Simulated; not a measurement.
Subject: the energy of the reaction as written. Reaction: 1/4 cell B → cell A. The sign is products less reactants.

Cell A: a slab of composition Na2Cl2 built on NaCl (rock salt, Fm-3m) (111), with 2 atoms on that crystal's sites, 4 atoms, hexagonal cell of 4.03 Å (14.0 Å²), symmetry P3m1, 4.4 Å thick under 17 Å of vacuum, in-plane vectors held at the crystal's; planes from bottom to top: (Cl | Na) × 2, its two faces unlike (dipole correction applied); spin state with PBE: run without spin, k-point mesh 9×9×1.
```xyz
4
Lattice="4.0275 0.0000 0.0000 2.0138 3.4879 0.0000 0.0000 0.0000 20.9327" Properties=species:S:1:pos:R:3 pbc="T T T"
Cl     4.8197     2.7826     8.2834
Cl     0.7922     0.4574    11.9915
Na     2.8059     1.6200     8.9540
Na     4.8197     2.7826    12.6364
```

Cell B: a slab of NaCl (rock salt, Fm-3m) cut along (111), 16 atoms, hexagonal cell of 4.03 Å (14.0 Å²), symmetry P1, 24.6 Å thick under 16 Å of vacuum, in-plane vectors held at the crystal's; planes from bottom to top: (Cl | Na) × 8, its two faces unlike (dipole correction applied); all atoms within 0.5 Å of the crystal's sites, so no reconstruction; partly filled levels (a metallic host or states in the gap) with PBE; spin state with PBE: net moment 0.3 μB a cell, k-point mesh 9×9×1.
```
CELL_PARAMETERS angstrom
      4.02750     0.00000     0.00000
      2.01375     3.48792     0.00000
      0.00000     0.00000    40.66332
ATOMIC_POSITIONS crystal
  Cl 0.79835 0.79867 0.19777
  Cl 0.13089 0.13381 0.27896
  Cl 0.46354 0.46802 0.36020
  Cl 0.79604 0.80174 0.44143
  Cl 0.12843 0.13513 0.52269
  Cl 0.46071 0.46823 0.60395
  Cl 0.79285 0.80023 0.68529
  Cl 0.12531 0.13364 0.76698
  Na 0.46512 0.46530 0.23372
  Na 0.79744 0.80068 0.31504
  Na 0.13012 0.13456 0.39630
  Na 0.46275 0.46824 0.47754
  Na 0.79502 0.80154 0.55877
  Na 0.12726 0.13449 0.64004
  Na 0.45940 0.46677 0.72137
  Na 0.79187 0.80016 0.80326
```

Plane-wave PAW calculations with the program, its default PAW set, cutoff 420 eV, 500 eV for r2SCAN. The structures are at rest with PBE, within the held lattices; other levels are single points on them. Neutral cells; Fermi-Dirac smearing of at most 0.05 eV in the solids, energies taken to zero width. The lattices are those relaxed with PBE or held as stated, so at other levels the solids can be strained, which adds to the spread. A dispersion term (D3(BJ), or D4 for r2SCAN) was computed beside these levels and is taken off wherever the name lacks it. No zero-point or thermal terms. Cells are local rest points, mostly with their start's symmetry. Spin states are those reached from the starting moments, not proven ground states. Values are for these cell sizes. Cell A has symmetry P3m1 and got no random move, so less symmetric positions, which may lie lower, weren't tried.

Problem. Predict the value from PBE.

Solution. 0.92 eV, for 1/4 cell B → cell A.

Problem. What do the other levels give, and how wide is the spread?

Solution. 
```csv
Level,value (eV),less PBE
r2SCAN,1.02,0.10
```

The levels span 0.10 eV, from PBE (0.92) to r2SCAN (1.02).
